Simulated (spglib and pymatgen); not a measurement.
**Rb2SnTe5 in I4cm**

```cif
data_Rb8Sn4Te20
_chemical_formula_sum 'Rb8 Sn4 Te20'
_space_group_name_H-M_alt 'I4cm'
_space_group_IT_number 108
_space_group_name_Hall 'I 4 -2c'
_cell_length_a 8.93002
_cell_length_b 8.93002
_cell_length_c 15.69859
_cell_angle_alpha 90.000
_cell_angle_beta 90.000
_cell_angle_gamma 90.000
loop_
_atom_site_label
_atom_site_type_symbol
_atom_site_symmetry_multiplicity
_atom_site_Wyckoff_symbol
_atom_site_fract_x
_atom_site_fract_y
_atom_site_fract_z
_atom_site_occupancy
Rb1 Rb 4 a 0.00000 0.00000 0.24603 1
Rb2 Rb 4 a 0.00000 0.00000 0.49567 1
Sn1 Sn 4 b 0.00000 0.50000 0.25000 1
Te1 Te 8 c 0.17313 0.32687 0.13367 1
Te2 Te 8 c 0.32687 0.17313 0.36633 1
Te3 Te 4 b 0.00000 0.50000 0.00000 1
```

Task: Describe the stacking of atomic layers parallel to (110) and the surface mesh of an ideal cut.

Result: Surface mesh 10.074 Å × 10.074 Å, angle 102.4°, area 99.13 Å². The stacking repeats (up to a lateral shift) every 6.314 Å. Layers (atoms within 0.1 Å grouped), per mesh:

```tsv
layer	height (Å)	atoms	gap to next (Å)
1	0.00	Sn2 Te6	2.19
2	2.19	Te2	0.97
3	3.16	Rb4	0.97
4	4.13	Te2	2.19
```

Coordinates from mp-1423122 of the Materials Project (computed, not measured). Analysis: spglib and pymatgen, 0.01 Å.
